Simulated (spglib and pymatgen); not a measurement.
A powder of TbAlPd is hexagonal.

Simulated powder pattern, Cu Kα1, λ = 1.54056 Å (kinematic, ideal powder, no thermal factors, no anomalous dispersion; the 18 strongest lines at most, above 1 %, up to 2θ = 90°):

```csv
2θ (°),I/Imax (%)
21.91,15
24.92,31
28.85,25
33.42,79
36.52,100
38.49,23
43.89,23
44.68,23
44.72,22
51.13,9.9
53.38,18
58.38,24
60.41,12
64.42,14
70.24,19
72.08,15
76.95,11
81.26,11
```

Problem. What lattice and cell parameters give these lines?

Solution. Centring P, a = b = 7.1401 Å, c = 4.0534 Å, α = β = 90.00°, γ = 120.00°. Lines: 21.91° (0001), 24.92° (1 1 -2 0), 28.85° (2 0 -2 0), 33.42° (1 1 -2 1), 36.52° (2 0 -2 1), 38.49° (2 1 -3 0), 43.89° (3 0 -3 0), 44.68° (0002), 44.72° (2 1 -3 1), 51.13° (2 2 -4 0), 53.38° (3 1 -4 0), 58.38° (3 1 -4 1), 60.41° (2 1 -3 2), 64.42° (3 0 -3 2), 70.24° (3 2 -5 1), 72.08° (3 1 -4 2), 76.95° (2 0 -2 3), 81.26° (5 0 -5 1). The structure behind the pattern has space group P-62m (No. 189); the lines alone need not fix it.

Coordinates from mp-3197 of the Materials Project (computed, not measured). By spglib and pymatgen, symprec 0.01 Å.
